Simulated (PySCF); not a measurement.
Gas-phase reaction: GaCl + GaCl₃ = 2 GaCl₂

Computed with PySCF and rigid-rotor harmonic-oscillator thermochemistry at 1 bar. † marks an energy on the PBE0/def2-TZVP geometry and frequencies; other levels use their own. CCSD(T) freezes the core. 6-31G* has spherical d functions here. Open shells (unrestricted): GaCl₂ (multiplicity 2); the rest are closed-shell singlets. B3LYP is the form with VWN-RPA correlation. Ga: all electrons, no relativistic terms. GaCl₂: computed as isolated molecules; such fragments, hydroxides, amides, oligomers or adducts are transient or little studied in the gas. CCSD(T) isn't extrapolated to the basis-set limit; its ΔH°(298 K) is 205.2 kJ in def2-SVP and 203.2 kJ in def2-TZVPP. The harmonic model lacks anharmonicity and excited electronic states, which grow with temperature; levels with a mode under 35 cm⁻¹ are left out. Soft modes under 120 cm⁻¹ make the harmonic entropy rough for GaCl₂.

ΔH° and ΔS° at 298 K: B3LYP/6-31G* 186 kJ, 41 J/K; CCSD(T)/def2-SVP† 205 kJ, 39 J/K; CCSD(T)/def2-TZVPP† 203 kJ, 39 J/K; HF/def2-TZVP† 142 kJ, 39 J/K.

With the heat capacities included, give log10 K (1 bar) at 500, 600, 1000, 1400, 1600 K from B3LYP/6-31G*, CCSD(T)/def2-SVP†, CCSD(T)/def2-TZVPP†, HF/def2-TZVP†.


```json
[
 {"T (K)": "500", "B3LYP/6-31G*": "-17.3", "CCSD(T)/def2-SVP†": "-19.4", "CCSD(T)/def2-TZVPP†": "-19.2", "HF/def2-TZVP†": "-12.9"},
 {"T (K)": "600", "B3LYP/6-31G*": "-14.1", "CCSD(T)/def2-SVP†": "-15.9", "CCSD(T)/def2-TZVPP†": "-15.7", "HF/def2-TZVP†": "-10.4"},
 {"T (K)": "1000", "B3LYP/6-31G*": "-7.7", "CCSD(T)/def2-SVP†": "-8.8", "CCSD(T)/def2-TZVPP†": "-8.7", "HF/def2-TZVP†": "-5.5"},
 {"T (K)": "1400", "B3LYP/6-31G*": "-4.9", "CCSD(T)/def2-SVP†": "-5.8", "CCSD(T)/def2-TZVPP†": "-5.7", "HF/def2-TZVP†": "-3.4"},
 {"T (K)": "1600", "B3LYP/6-31G*": "-4.1", "CCSD(T)/def2-SVP†": "-4.8", "CCSD(T)/def2-TZVPP†": "-4.8", "HF/def2-TZVP†": "-2.8"}
]
```
